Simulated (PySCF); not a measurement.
Gas-phase reaction: SnBr2 + 3 SnF4 ⇌ 4 SnF3 + Br2

Method: PySCF energies plus ideal-gas RRHO corrections (1 bar). † marks an energy on the PBE0/def2-TZVP geometry and frequencies. CCSD(T) freezes the core. Open shells (unrestricted): SnF3 (multiplicity 2); the rest are closed-shell singlets. B3LYP is the form with VWN-RPA correlation. Sn: scalar-relativistic def2 core potential, no spin-orbit coupling. Br: all electrons, no relativistic terms. SnF3: computed as isolated molecules; such fragments, hydroxides, amides, oligomers or adducts are transient or little studied in the gas. CCSD(T) isn't extrapolated to the basis-set limit; its ΔH°(298 K) is 589.4 kJ in def2-SVP and 591.9 kJ in def2-TZVPP. The harmonic model lacks anharmonicity and excited electronic states, which grow with temperature; levels with a mode under 35 cm⁻¹ are left out. Soft modes under 120 cm⁻¹ make the harmonic entropy rough for SnBr2.

ΔH° and ΔS° at 298 K: B3LYP/def2-TZVP† 494 kJ, 207 J/K; BLYP/def2-TZVP† 442 kJ, 207 J/K; CCSD(T)/def2-SVP† 589 kJ, 207 J/K.

Question: With the heat capacities included, give log10 K (1 bar) at 800, 1000, 1200, 2000, 2500 K from B3LYP/def2-TZVP†, BLYP/def2-TZVP†, CCSD(T)/def2-SVP†.

Answer: 
```tsv
T (K)	B3LYP/def2-TZVP†	BLYP/def2-TZVP†	CCSD(T)/def2-SVP†
800	-21.6	-18.2	-27.8
1000	-15.2	-12.5	-20.2
1200	-11.0	-8.7	-15.1
2000	-2.6	-1.2	-5.1
2500	-0.1	1.0	-2.1
```
